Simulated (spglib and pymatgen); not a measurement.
## GdAgSe2 structure problem

```
GdAgSe2
1.0
    4.10327     0.00000     0.00000
   -2.05163     3.55354     0.00000
    0.00000     0.00000     6.70569
Gd Ag Se
1 1 2
Direct
  0.00000   0.00000   0.00000
  0.00000   0.00000   0.50000
  0.33333   0.66667   0.24908
  0.66667   0.33333   0.75092
```

Q: Compute the reciprocal basis b1, b2, b3 (a_i·b_j = 2π δ_ij).

A: rows in 1/Å:
```
1.5313  0.8841  0.0000
0.0000  1.7682  0.0000
0.0000  0.0000  0.9370
```

Zone volume 2.537 Å⁻³.

Q: Reduce the Γ-centred 9×9×5 Monkhorst–Pack mesh by symmetry and time reversal: how many points are left?

A: 50 of 405.

Coordinates from mp-1097028 of the Materials Project (computed, not measured). Analysis: spglib and pymatgen, 0.01 Å.
